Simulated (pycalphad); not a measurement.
All values are pycalphad results on the COST 507 light-alloy database (1999) (1 atm), not direct measurements. The data set is of 1999 and partly superseded. Kinetics are ignored, which matters at the lower temperatures.

Molar enthalpy of Ti-36.4Ta (at.%) in equilibrium (SER reference):

| T (°C) | H (kJ/mol) | phases |
|---|---|---|
| 3227 | 142.06 | liquid |
| 3077 | 135.37 | liquid |
| 2927 | 128.67 | liquid |
| 2777 | 121.98 | liquid |
| 2627 | 115.29 | liquid |
| 2477 | 108.64 | liquid |
| 2327 | 102.01 | liquid |
| 2177 | 95.42 | liquid |
| 2102 | 92.14 | liquid |
| 2027 | 81.74 | liquid + bcc |
| 1877 | 62.90 | bcc |
| 1802 | 60.11 | bcc |
| 1727 | 57.39 | bcc |
| 1577 | 52.13 | bcc |
| 1427 | 47.12 | bcc |
| 1277 | 42.32 | bcc |
| 1127 | 37.70 | bcc |
| 977 | 33.22 | bcc |
| 827 | 28.86 | bcc |
| 677 | 24.59 | bcc |
| 527 | 16.31 | bcc + hcp |
| 377 | 10.59 | hcp + bcc |
| 227 | 5.70 | hcp + bcc |

Cooling from 2102 °C to 1877 °C, across the freezing range, releases 29.2 kJ/mol, or 304 J/g. The slope is 44 J/(mol K) in the liquid and 37 J/(mol K) just below the solidus, where it includes any heat of precipitation. Liquidus 2084 °C, solidus 1940 °C. Changes were sought between steps of 75 K, so a narrower field can be missed.
